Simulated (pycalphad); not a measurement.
All values are pycalphad results on the COST 507 light-alloy database (1999) (1 atm), not direct measurements. No gas phase is included, though pure Zn would boil below 1450 K. These are 1990s assessments: newer ones move some temperatures and phases. Diffusion is slow at the low end, where real alloys seldom reach equilibrium.

Molar enthalpy of Zn-45.15Cu (at.%) in equilibrium (SER reference):

| T (K) | H (kJ/mol) | phases |
|---|---|---|
| 1450 | 33.33 | liquid |
| 1370 | 30.82 | liquid |
| 1290 | 28.32 | liquid |
| 1210 | 25.84 | liquid |
| 1170 | 24.61 | liquid |
| 1130 | 23.39 | liquid |
| 1090 | 12.88 | bcc |
| 1050 | 11.54 | bcc + CUZN_GAMMA |
| 970 | 8.76 | bcc + CUZN_GAMMA |
| 890 | 6.14 | CUZN_GAMMA + bcc |
| 810 | 3.62 | CUZN_GAMMA + bcc |
| 730 | 1.17 | CUZN_GAMMA + ordered bcc (B2) |
| 650 | -1.32 | CUZN_GAMMA + ordered bcc (B2) |
| 570 | -3.90 | CUZN_GAMMA + ordered bcc (B2) |
| 490 | -6.53 | CUZN_GAMMA + ordered bcc (B2) |
| 410 | -9.02 | ordered bcc (B2) + CUZN_GAMMA |

Cooling from 1130 K to 1090 K, across the freezing range, releases 10.5 kJ/mol, or 163 J/g. The slope is 31 J/(mol K) in the liquid and 33 J/(mol K) just below the solidus, where it includes any heat of precipitation. Liquidus 1124 K, solidus 1112 K. Changes were sought between steps of 40 K, so a narrower field can be missed.

Database names, with the compositions (at.%) that they take in these runs: CUZN_GAMMA: Zn 56-61 Cu 39-44.
